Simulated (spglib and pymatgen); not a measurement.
Film: La2Al7Cu, P4mm (No. 99), a = b = 4.3223 Å, c = 10.8797 Å, α = β = γ = 90.00°.

Substrate: TiO2, P4₂/mnm (No. 136), a = b = 4.5998 Å, c = 2.9592 Å, α = β = γ = 90.00°; face (001).

### Question
Find a small coincidence cell for low-index faces of La2Al7Cu on TiO2 (001), and its misfit.

### Answer
This is not unique; one that fits is lattice matching after Zur and McGill, cells up to 250 Å², about 3 % in length and 1 % in angle, strain as put on the film; geometry alone, chemistry at the interface ignored.

```tsv
film face	film meshes	substrate meshes	area (Å²)	side 1 (Å)	side 2 (Å)	angle (°)	strain 1 (%)	strain 2 (%)
(001)	9	8	169.3	13.01	13.01	90.0	+0.3	+0.3
(100)	none	–	–	–	–	–	–	–
(110)	none	–	–	–	–	–	–	–
(101)	none	–	–	–	–	–	–	–
```

TiO2: Coordinates from mp-2657 of the Materials Project (computed, not measured).

Structure: Materials Project mp-1223239, relaxed with DFT. By spglib and pymatgen, symprec 0.01 Å.
